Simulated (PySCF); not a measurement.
Gas-phase reaction: 2 SiH2(NH2)2 + 3 SiHCl2 ⇌ 3 SiH2ClNH2 + SiCl3NH2 + SiH

Method: PySCF energies (xtb for GFN2) plus ideal-gas RRHO corrections (1 bar). † marks an energy on the PBE0/def2-TZVP geometry and frequencies; other levels use their own. MP2 freezes the core. Open shells (unrestricted): SiHCl2 (multiplicity 2), SiH (multiplicity 2, electronic degeneracy 4); the rest are closed-shell singlets. GFN2 has no spin-polarisation term. Spin-orbit splitting is ignored; it lowers the true energy and changes the entropy of SiH. No R ln 2 is added for the mirror-image form of SiH2(NH2)2. SiH2(NH2)2, SiHCl2, SiH2ClNH2, SiCl3NH2: computed as isolated molecules; such fragments, hydroxides, amides, oligomers or adducts are transient or little studied in the gas. MP2 isn't extrapolated to the basis-set limit; its ΔH°(298 K) is -216.3 kJ in def2-SVP and -200.2 kJ in def2-TZVPP. The harmonic model lacks anharmonicity and excited electronic states, which grow with temperature; levels with a mode under 35 cm⁻¹ are left out. Internal rotation in SiH2(NH2)2, SiH2ClNH2, SiCl3NH2 is treated as a harmonic vibration of one conformer, which makes the entropy rough.

ΔH° and ΔS° at 298 K: GFN2-xTB -154 kJ, -11 J/K; HF/def2-TZVP† -150 kJ, -29 J/K; MP2/def2-SVP† -216 kJ, -29 J/K; PBE/def2-TZVP† -148 kJ, -29 J/K.

With the heat capacities included, give log10 K (1 bar) at 500, 600, 1000, 1200, 1800 K from GFN2-xTB, HF/def2-TZVP†, MP2/def2-SVP†, PBE/def2-TZVP†.


```tsv
T (K)	GFN2-xTB	HF/def2-TZVP†	MP2/def2-SVP†	PBE/def2-TZVP†
500	15.6	14.2	21.1	14.0
600	13.0	11.6	17.4	11.4
1000	7.8	6.5	9.9	6.4
1200	6.5	5.2	8.1	5.1
1800	4.4	3.1	5.0	3.0
```
